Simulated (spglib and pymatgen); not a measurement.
This cell was written in a non-standard basis with a shifted origin.

```cif
data_La5Te8Tl
_chemical_formula_sum 'La5 Te8 Tl1'
_space_group_name_H-M_alt 'P 1'
_space_group_IT_number 1
_cell_length_a 8.47889
_cell_length_b 8.47890
_cell_length_c 8.47889
_cell_angle_alpha 109.265
_cell_angle_beta 70.735
_cell_angle_gamma 70.116
loop_
_space_group_symop_operation_xyz
  'x, y, z'
loop_
_atom_site_label
_atom_site_type_symbol
_atom_site_fract_x
_atom_site_fract_y
_atom_site_fract_z
_atom_site_occupancy
La1 La 0.17256 0.89519 0.87260 1
La2 La 0.66284 0.02748 0.75613 1
La3 La 0.79875 0.38547 0.49517 1
La4 La 0.92380 0.52138 0.98907 1
La5 La 0.30485 0.64643 0.25003 1
Te1 Te 0.70524 0.27181 0.11740 1
Te2 Te 0.54918 0.76337 0.96330 1
Te3 Te 0.18701 0.27560 0.11846 1
Te4 Te 0.03801 0.63488 0.62674 1
Te5 Te 0.39508 0.42787 0.78190 1
Te6 Te 0.04074 0.11771 0.62780 1
Te7 Te 0.55297 0.76064 0.47774 1
Te8 Te 0.91225 0.90964 0.26746 1
Tl1 Tl 0.42256 0.14519 0.37260 1
```

**Question.** What is the symmetry of this crystal? Give space group, standard cell and sites.

**Answer.** Tetragonal, point group -4, Pearson symbol tI28; the primitive cell holds 14 atoms. Sites, in one of the equivalent choices of origin:

Space group I-4 (No. 82); a = 9.815 Å, b = 9.815 Å, c = 9.741 Å, α = 90.00°, β = 90.00°, γ = 90.00°

| atom | site | symmetry | x | y | z |
|---|---|---|---|---|---|
| La | 8g | 1 | 0.1305 | 0.2470 | 0.1208 |
| La | 2b | -4.. | 0.0000 | 0.0000 | 0.5000 |
| Tl | 2d | -4.. | 0.5000 | 0.0000 | 0.2500 |
| Te | 8g | 1 | 0.1796 | 0.5745 | 0.0600 |
| Te | 8g | 1 | 0.0770 | 0.1678 | 0.7996 |

Coordinates from mp-35907 of the Materials Project (computed, not measured). Worked out with spglib and pymatgen to 0.01 Å.
